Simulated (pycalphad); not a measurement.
Computed with pycalphad from the COST 507 light-alloy database (1999), at 1 atm. The database dates from 1999; later assessments differ in places, in temperatures and in the compounds included. Amounts are mole fractions of atoms. Diffusion is slow at the low end, where real alloys seldom reach equilibrium.

Give the equilibrium state of Zr-34.2Sn (at.%) at 1775 K.

SN3ZR5, fraction 0.860, with 37.5 Sn at.%; bcc, fraction 0.140, with 14.0 Sn at.%.

Give the equilibrium state of Zr-34.2Sn (at.%) at 950 K.


```
T = 950.00 K, P = 101325 Pa, N = 1 mol of atoms
G = -133584 J/mol, H = -60056 J/mol, S = 77.40 J/(mol K)  (SER reference)
chemical potentials (J/mol): Zr -56345, Sn -282192
phase             fraction      x(Zr)      x(Sn)
SN3ZR5              0.8114     0.6250     0.3750
SNZR4               0.1886     0.8000     0.2000
```

Database names, with the compositions (at.%) that they take in these runs: SN3ZR5: Zr 62 Sn 38; SNZR4: Zr 80 Sn 20.
